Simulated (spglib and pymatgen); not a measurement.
```
CELL_PARAMETERS angstrom
      2.76350    -3.96687     0.00000
      2.76350     3.96687     0.00000
      0.00000     0.00000     6.56667
ATOMIC_POSITIONS crystal
  Cu 0.00000 0.00000 0.50000
  Cu 0.00000 0.00000 0.00000
  Se 0.65174 0.34826 0.75000
  Se 0.34826 0.65174 0.25000
  O  0.76264 0.23736 0.96310
  O  0.23736 0.76264 0.03690
  O  0.23736 0.76264 0.46310
  O  0.76264 0.23736 0.53690
  O  0.22618 0.28354 0.25000
  O  0.77382 0.71646 0.75000
  O  0.28354 0.22618 0.75000
  O  0.71646 0.77382 0.25000
```

### Question
What is the symmetry of this crystal? Give space group, standard cell and sites.

### Answer
Orthorhombic, point group mmm, Pearson symbol oS24; the primitive cell holds 12 atoms. Sites, in one of the equivalent choices of origin:

Space group Cmcm (No. 63); a = 5.5270 Å, b = 7.9337 Å, c = 6.5667 Å, α = β = γ = 90.00°

```tsv
atom	site	symmetry	x	y	z
Cu	4a	2/m..	0.0000	0.0000	0.0000
Se	4c	m2m	0.0000	0.6517	0.2500
O	8f	m..	0.0000	0.2374	0.5369
O	8g	..m	0.2549	0.0287	0.2500
```

The structure is the DFT-relaxed one (GGA, GGA+U or r2SCAN) of Materials Project entry mp-554109. By spglib and pymatgen, symprec 0.01 Å.
